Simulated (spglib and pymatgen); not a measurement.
## BiTePt in P2₁3

Space group P2₁3 (No. 198); a = b = c = 6.722 Å, α = β = γ = 90.00°

| atom | site | symmetry | x | y | z |
|---|---|---|---|---|---|
| Bi | 4a | .3. | 0.8689 | 0.8689 | 0.8689 |
| Te | 4a | .3. | 0.1264 | 0.1264 | 0.1264 |
| Pt | 4a | .3. | 0.5044 | 0.5044 | 0.5044 |

**Question.** Generate every atomic position in the conventional cell.

**Answer.** 12 atoms, in fractional coordinates:

```
atom       x       y       z
----  ------  ------  ------
Bi    0.1311  0.3689  0.6311
Bi    0.3689  0.6311  0.1311
Bi    0.6311  0.1311  0.3689
Bi    0.8689  0.8689  0.8689
Te    0.1264  0.1264  0.1264
Te    0.3736  0.8736  0.6264
Te    0.6264  0.3736  0.8736
Te    0.8736  0.6264  0.3736
Pt    0.0044  0.9956  0.4956
Pt    0.4956  0.0044  0.9956
Pt    0.5044  0.5044  0.5044
Pt    0.9956  0.4956  0.0044
```

Coordinates from mp-29638 of the Materials Project (computed, not measured). (spglib and pymatgen; tolerance 0.01 Å.)
